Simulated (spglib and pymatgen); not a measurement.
CeCuGeH in P-3m1

Space group P-3m1 (No. 164); a = b = 4.156 Å, c = 8.267 Å, α = β = 90.00°, γ = 120.00°

```tsv
atom	site	symmetry	x	y	z
Ce	1b	-3m.	0.0000	0.0000	0.5000
Ce	1a	-3m.	0.0000	0.0000	0.0000
Cu	2d	3m.	0.3333	0.6667	0.2442
Ge	2d	3m.	0.6667	0.3333	0.2822
H	2d	3m.	0.3333	0.6667	0.0421
```

### Question
Do the factor-group analysis of the Γ-point phonons.

### Answer
Point group -3m, 8 atoms in the primitive cell, 24 modes. Γ = 3A1g + 3Eg + 5A2u + 5Eu. Acoustic: A2u + Eu. IR active: 4A2u + 4Eu. Raman active: 3A1g + 3Eg. Silent: none. (Labels as in phonopy's character tables, standard setting.)

### Question
Can this crystal be polar, piezoelectric or chiral, and how many independent tensor components has it?

### Answer
| Quantity | Value |
|---|---|
| Point group | -3m |
| Centre of inversion | yes |
| Chiral (Sohncke) group | no |
| Spontaneous polarisation | forbidden |
| Dielectric tensor | 2 independent; non-zero ε11, ε22, ε33 |
| Piezoelectric tensor | all zero |
| Elastic tensor | 6 independent; non-zero C11, C12, C13, C14, C22, C23, C24, C33, C44, C55, C56, C66 |

(Cartesian frame: a along x, b in the xy plane; Voigt indices.)

Structure: Materials Project mp-1226908, relaxed with DFT. Worked out with spglib and pymatgen to 0.01 Å.
